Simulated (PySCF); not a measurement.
Gas-phase reaction: GaNH2 + 4 NH2 → GaH3.NH3 + 4 NH

Method: PySCF energies plus ideal-gas RRHO corrections (1 bar). † marks an energy on the PBE0/def2-TZVP geometry and frequencies; other levels use their own. MP2 freezes the core. 6-31G* has spherical d functions here. Open shells (unrestricted): NH2 (multiplicity 2), NH (multiplicity 3); the rest are closed-shell singlets. B3LYP is the form with VWN-RPA correlation. Ga: all electrons, no relativistic terms. Adducts (GaH3.NH3) have no counterpoise correction, and HF, PBE, BLYP, B3LYP and PBE0 lack dispersion. GaNH2, GaH3.NH3: computed as isolated molecules; such fragments, hydroxides, amides, oligomers or adducts are transient or little studied in the gas. MP2 isn't extrapolated to the basis-set limit.

PBE0/def2-TZVP gives ΔH°(298 K) = 588 kJ.

Task: What do MP2/def2-TZVPP†, ωB97X-V/def2-TZVP†, B3LYP/6-31G* give?

Result: MP2/def2-TZVPP†: 585 kJ; ωB97X-V/def2-TZVP†: 583 kJ; B3LYP/6-31G*: 558 kJ. For scale, ΔH°(298 K) is 588 kJ at this level, 587 kJ at ωB97M-V/def2-TZVP†, and runs from 184 to 1075 kJ over the 20 levels computed († marks an energy on the PBE0/def2-TZVP geometry).
